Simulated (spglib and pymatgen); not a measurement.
Y(CuO2)2 in C2/c

```cif
data_Cu8O16Y4
_chemical_formula_sum 'Y4 Cu8 O16'
_space_group_name_H-M_alt 'C2/c'
_space_group_IT_number 15
_space_group_name_Hall '-C 2yc'
_cell_length_a 7.85013
_cell_length_b 9.56212
_cell_length_c 5.59697
_cell_angle_alpha 90.000
_cell_angle_beta 133.714
_cell_angle_gamma 90.000
loop_
_atom_site_label
_atom_site_type_symbol
_atom_site_symmetry_multiplicity
_atom_site_Wyckoff_symbol
_atom_site_fract_x
_atom_site_fract_y
_atom_site_fract_z
_atom_site_occupancy
Y1 Y 4 e 0.00000 0.12480 0.25000 1
Cu1 Cu 4 c 0.25000 0.25000 0.00000 1
Cu2 Cu 4 b 0.00000 0.50000 0.00000 1
O1 O 8 f 0.15326 0.32145 0.19521 1
O2 O 8 f 0.21013 0.07472 0.09927 1
```

Do the factor-group analysis of the Γ-point phonons.

Point group 2/m, 14 atoms in the primitive cell, 42 modes. Γ = 7Ag + 8Bg + 13Au + 14Bu. Acoustic: Au + 2Bu. IR active: 12Au + 12Bu. Raman active: 7Ag + 8Bg. Silent: none. (Labels as in phonopy's character tables, standard setting.)

The structure is the DFT-relaxed one (GGA, GGA+U or r2SCAN) of Materials Project entry mp-22618. Analysis: spglib and pymatgen, 0.01 Å.
